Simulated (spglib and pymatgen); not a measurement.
The cell below is in an arbitrary setting: basis, origin, orientation and order of atoms are not standard.

```xyz
10
Lattice="-2.6260 0.0000 8.0383 11.1960 0.0000 -8.0383 4.2850 4.1826 0.0000" Properties=species:S:1:pos:R:3 pbc="T T T"
Eu     8.8003     1.4421    -4.1602
Eu     8.6514     3.8476     1.6467
Eu     3.0534     2.5970     5.6658
Eu     2.5585     1.4421    -0.5848
Eu     7.4873     0.8199    -0.1411
Eu     1.2455     0.8199     3.4344
Ga     8.9316     3.5391    -1.6716
Ga    10.9972     3.5391    -3.0735
Ga     5.3992     2.9055     0.9457
Ga     3.3337     2.9055     2.3476
```

Task: Reduce this cell to its standard setting and name the space group.

Result: Monoclinic, point group 2/m, Pearson symbol mS20; the primitive cell holds 10 atoms. Sites, in one of the equivalent choices of origin:

Space group C2/c (No. 15); a = 8.5700 Å, b = 8.3651 Å, c = 8.4564 Å, α = γ = 90.00°, β = 108.09°

```json
[
 {"atom": "Eu", "site": "8f", "symmetry": "1", "x": "0.2960", "y": "0.0372", "z": "0.0276"},
 {"atom": "Eu", "site": "4e", "symmetry": "2", "x": "0.0000", "y": "0.1752", "z": "0.2500"},
 {"atom": "Ga", "site": "8f", "symmetry": "1", "x": "0.0938", "y": "0.2121", "z": "0.6628"}
]
```

The structure is the DFT-relaxed one (GGA, GGA+U or r2SCAN) of Materials Project entry mp-672286. (spglib and pymatgen; tolerance 0.01 Å.)
